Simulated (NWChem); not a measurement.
|  | SMILES | formula | geometry optimised at |
|---|---|---|---|
| A | C=[CH][GeH2][OH] | C2H6GeO | PBE0/def2-SVP |
| B | [OH][Pb][Br] | PbHOBr, singlet | PBE0/def2-SVP |
| C | C=[CH][AlH][CH]=C | C4H7Al | PBE0/def2-SVP |
| D | C=C(C)F | C3H5F | PBE-D3(BJ)/def2-SVP |

Question: Rank by lowest singlet excitation energy, lowest first, as NWChem gives it at PBE/def2-SVP, full TDDFT; def2 core potentials past Kr. Flexible species stand in one conformer each, which need not be the lowest.

Answer: B (3.13 eV), C (4.20 eV), A (5.02 eV), D (7.14 eV)
